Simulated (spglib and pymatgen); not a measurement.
**TmRu2 structure problem**

Input:

```
TmRu2
1.0
    5.24214     0.00000     0.00000
   -2.62107     4.53983     0.00000
    0.00000     0.00000     8.87150
Tm Ru
4 8
Cartesian
  0.00000   3.02655   3.84367
  2.62107   1.51328   5.02783
  2.62107   1.51328   8.27942
  0.00000   3.02655   0.59208
  0.00000   0.00000   4.43575
  0.00000   0.00000   0.00000
  3.89486   0.77785   2.21787
 -1.27379   3.76197   6.65362
  1.27379   3.76197   6.65362
  1.34728   0.77785   2.21787
  2.62107   2.98412   2.21787
  0.00000   1.55571   6.65362
```

What is the symmetry of this crystal? Give space group, standard cell and sites.

Hexagonal, point group 6/mmm, Pearson symbol hP12; the primitive cell holds 12 atoms. Sites, in one of the equivalent choices of origin:

Space group P6₃/mmc (No. 194); a = 5.242 Å, b = 5.242 Å, c = 8.871 Å, α = 90.00°, β = 90.00°, γ = 120.00°

| atom | site | symmetry | x | y | z |
|---|---|---|---|---|---|
| Tm | 4f | 3m. | 0.3333 | 0.6667 | 0.0667 |
| Ru | 2a | -3m. | 0.0000 | 0.0000 | 0.0000 |
| Ru | 6h | mm2 | 0.3427 | 0.1713 | 0.2500 |

The structure is the DFT-relaxed one (GGA, GGA+U or r2SCAN) of Materials Project entry mp-1101770. Analysis: spglib and pymatgen, 0.01 Å.
